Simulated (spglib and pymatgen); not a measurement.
## BaRuO$_{3}$: one structure

The cell below is in an arbitrary setting: basis, origin, orientation and order of atoms are not standard.

```
BaRuO3
1.0
   -3.18476     3.36433    10.23489
   -2.15274     7.19633     6.03048
   -2.12904    -5.53454    -9.54204
Ba O Ru
4 12 4
Cartesian
 -4.97298   2.92448   6.03845
 -5.51806   2.95671   1.95893
 -1.24314  -0.47196  -0.11676
 -6.04935   6.52264   9.05369
 -3.39245   7.60775   8.70726
 -3.38060   1.24231   0.92100
 -2.31608   4.00958   5.69202
 -4.45697   4.84048   3.93624
 -3.90846   5.69175  10.80947
 -3.28062   2.21708   3.64012
 -3.48059   0.26755  -1.79811
 -2.81171   3.95819   1.72980
 -3.76592   4.81603   8.05874
 -4.98483   9.28991  13.82471
 -3.94949  -1.47356   0.11221
 -2.99528  -2.33140  -6.21673
 -4.73731   0.34675  -0.22821
 -2.61513   4.11441   3.72658
 -4.14608  -1.62965  -1.88442
 -2.02390   2.13801   2.07037
```

### Question
What is the symmetry of this crystal? Give space group, standard cell and sites.

### Answer
Hexagonal, point group 6/mmm, Pearson symbol hP20; the primitive cell holds 20 atoms. Sites, in one of the equivalent choices of origin:

Space group P6₃/mmc (No. 194); a = b = 5.782 Å, c = 9.633 Å, α = β = 90.00°, γ = 120.00°

| atom | site | symmetry | x | y | z |
|---|---|---|---|---|---|
| Ba | 2c | -6m2 | 0.3333 | 0.6667 | 0.2500 |
| Ba | 2a | -3m. | 0.0000 | 0.0000 | 0.0000 |
| Ru | 4f | 3m. | 0.6667 | 0.3333 | 0.1127 |
| O | 6h | mm2 | 0.3638 | 0.1819 | 0.2500 |
| O | 6g | .2/m. | 0.5000 | 0.5000 | 0.5000 |

Coordinates from mp-3597 of the Materials Project (computed, not measured). (spglib and pymatgen; tolerance 0.01 Å.)
